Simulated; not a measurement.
Worked example: self-consistent single point of FeSnF₆ (R-3, 8 atoms in the cell) in the unnamed code.

Computed with LDA (PW92), default PAW files made with PBE (plane waves; the unnamed code).

```
FeSnF6
1.0
    2.74196     1.58307     4.65663
   -2.74196     1.58307     4.65663
    0.00000    -3.16614     4.65663
Fe Sn F
1 1 6
Cartesian
  0.00000   0.00000   6.98494
  0.00000   0.00000   0.00000
  1.71116  -0.31349   8.15649
 -1.71116   0.31348   5.81339
 -0.58409   1.63865   8.15649
  0.58409  -1.63865   5.81339
 -1.12706  -1.32516   8.15649
  1.12706   1.32516   5.81339
```
Moments meant for the start (each program seeds them in its own way; μB, in the order of the atoms Fe Sn F F F F F F): 4.0 0.0 0.0 0.0 0.0 0.0 0.0 0.0.

Reference input (self-consistent single point, DFT, LDA (PW92), plane waves, default PAW files made with PBE): kpoints.mp_grid.grid = 5 5 5; hamiltonian.xc = lda; hamiltonian.pseudopotentials = {kind: paw} (the program's default PAW files); magnetization.spin_polarized = true; scf.occupations.method = cold; scf.occupations.width = 0.136 eV. This run's input differs from it in these lines:

Input for the unnamed code:
```diff
@@ -16,3 +16,3 @@
 kpoints:
-  mp_grid: { grid: [5, 5, 5] }
+  mp_grid: { grid: [4, 4, 4] }
 hamiltonian:
@@ -23,3 +23,3 @@
 scf:
-  occupations: { method: cold, width: 0.136 }
+  occupations: { method: cold, width: 0.3 }
 output:
```

Output (repeated stretches shortened):

```
SCF iter   1: F=—  HF=-15069.528420 eV  |F-HF|=—  |Δ(HF+E_count)|=         —  Δρ=1.74e-1 (↑8.33e-2 ↓1.74e-1)  dr2=7.56e1  dr2_m=2.79e0  M=3.002 μB ∫|m|=3.002 μB  β_m=0.30  ethr=3.10e-3  ⟨swp⟩=6.1  Hψ=5420  notcnv=0
Mixer restart at iter 1: flushing history
all-band conjugate gradients solve this SCF's bands
preconditioner: auto → none
   [... lines left out ...]
SCF iter  15: F=—  HF=-15062.519792 eV  |F-HF|=—  |Δ(HF+E_count)|=   7.50e-7  S|Δr|=    0.00e0  Δρ=3.41e-5 (↑1.58e-5 ↓3.41e-5)  dr2=1.03e-6  dr2_m=2.92e-7  M=4.028 μB ∫|m|=4.039 μB  β_m=0.66  ethr=1.22e-9  ⟨swp⟩=2.0  Hψ=2154  notcnv=0  defer=77
SCF iter  16: F=-15062.519792 eV  HF=-15062.519792 eV  |F-HF|=1.44e-8  |Δ(HF+E_count)|=   1.10e-8  S|Δr|=    0.00e0  Δρ=6.22e-6 (↑1.05e-6 ↓6.22e-6)  dr2=2.69e-8  dr2_m=1.30e-8  M=4.028 μB ∫|m|=4.039 μB  ethr=1.39e-10  ⟨swp⟩=11.4  Hψ=6385  notcnv=0
SCF 1 converged in 16 iterations: F = -15062.519792 eV  dr2 = 2.69e-8
Stability not checked (fill_not_monotonic)
Magnetization: 4.0280 μB (38.0140 up, 33.9860 down)
Absolute magnetization: 4.0394 μB (∫|ρ↑−ρ↓|, with the PAW one-centre terms)
Spin contamination: 0.0273 ħ² per cell (⟨S²⟩ above its minimum at these occupations)
Per-site moments (μB) at R_I (Å): [(3.4563196559073637, 0.8651540793902434), (0.0023487907316295437, 0.8262898212534515), (0.038459341592566275, 0.8262898212534515), (0.03845934159256644, 0.8262898212534519), (0.03845934159256644, [...]
Free energy (F): -15062.519792 eV
Internal energy: -15062.383193 eV  (E = F + TS)
   [... lines left out ...]
Fermi energy:    4.769492 eV
   [... lines left out ...]
  atom   8  F     -0.06990254    -0.40209518     0.10732332
--- Stress (GPa, compression-positive) ---
       -7.821300       0.000044       0.000000
       -0.000044      -7.821300      -0.000000
       -0.000000      -0.000000      -7.238938
  P = ⅓ Tr σ = -7.6272 GPa (-76.272 kbar)
  The stress holds the Pulay correction. Without it, at fixed plane waves, as pw.x and ABINIT print it: P = -8.5175 GPa
```

The run converged in 16 iterations. Against the reference run the free energy drops by 8.4 meV/atom, the pressure moves little (-7.54 to -7.63 GPa), the largest force goes from 0.458 to 0.422 eV/Å and the size of the net moment stays at 0.50 μB/atom.

The starting cell comes from a database of computed structures (which also holds hypothetical and non-ambient phases and stackings), without a prior relaxation at this level. With one magnetic atom in the cell only a parallel order is possible. With a pressure of about -8 GPa the cell is away from its equilibrium volume at this level. The unnamed code's pressure includes its estimate of the finite-basis (Pulay) stress. Without the estimate this run gives -8.52 GPa.
